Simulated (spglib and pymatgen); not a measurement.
**BaF3: one structure**

```
BaF3
1.0
   -2.12239     2.12239     3.41926
    2.12239    -2.12239     3.41926
    2.12239     2.12239    -3.41926
Ba F
1 3
Cartesian
  0.00000   0.00000   0.00000
  0.00000   2.12239   1.70963
  2.12239   0.00000   1.70963
  0.00000   0.00000   3.41926
```

Compute the reciprocal basis b1, b2, b3 (a_i·b_j = 2π δ_ij).

rows in 1/Å:
```
0.0000  1.4802  0.9188
1.4802  0.0000  0.9188
1.4802  1.4802  0.0000
```

Zone volume 4.026 Å⁻³.

Reduce the Γ-centred 8×8×8 Monkhorst–Pack mesh by symmetry and time reversal: how many points are left?

59 of 512.

Structure: Materials Project mp-1183303, relaxed with DFT. Worked out with spglib and pymatgen to 0.01 Å.
